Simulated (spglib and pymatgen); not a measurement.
LiPF₆ in R-3

Space group R-3, hexagonal axes (No. 148); a = b = 4.803 Å, c = 12.461 Å, α = β = 90.00°, γ = 120.00°

| atom | site | symmetry | x | y | z |
|---|---|---|---|---|---|
| Li | 3b | -3. | 0.0000 | 0.0000 | 0.5000 |
| P | 3a | -3. | 0.0000 | 0.0000 | 0.0000 |
| F | 18f | 1 | 0.2513 | 0.2934 | 0.0748 |

In the conventional cell, repeated periodically, the Li atom at (0.0000, 0.0000, 0.5000) of the first cell is removed; no atom relaxes.

Task: Which space group has the crystal after this change?

Result: Trigonal, point group -3 (order 6, from 6), Pearson symbol hP23. (No energy is implied.) Sites in one of the equivalent settings:

Space group P-3 (No. 147); a = 4.8025 Å, b = 4.8025 Å, c = 12.4613 Å, α = 90.00°, β = 90.00°, γ = 120.00°

```json
[
 {"atom": "Li", "site": "2d", "symmetry": "3..", "x": "0.3333", "y": "0.6667", "z": "0.1667"},
 {"atom": "P", "site": "1a", "symmetry": "-3..", "x": "0.0000", "y": "0.0000", "z": "0.0000"},
 {"atom": "F", "site": "6g", "symmetry": "1", "x": "0.4154", "y": "0.0399", "z": "0.2585"},
 {"atom": "F", "site": "6g", "symmetry": "1", "x": "0.2513", "y": "0.2934", "z": "0.0748"},
 {"atom": "P", "site": "2d", "symmetry": "3..", "x": "0.6667", "y": "0.3333", "z": "0.3333"},
 {"atom": "F", "site": "6g", "symmetry": "1", "x": "0.0820", "y": "0.3732", "z": "0.5919"}
]
```

The structure is the DFT-relaxed one (GGA, GGA+U or r2SCAN) of Materials Project entry mp-9143. Worked out with spglib and pymatgen to 0.01 Å.
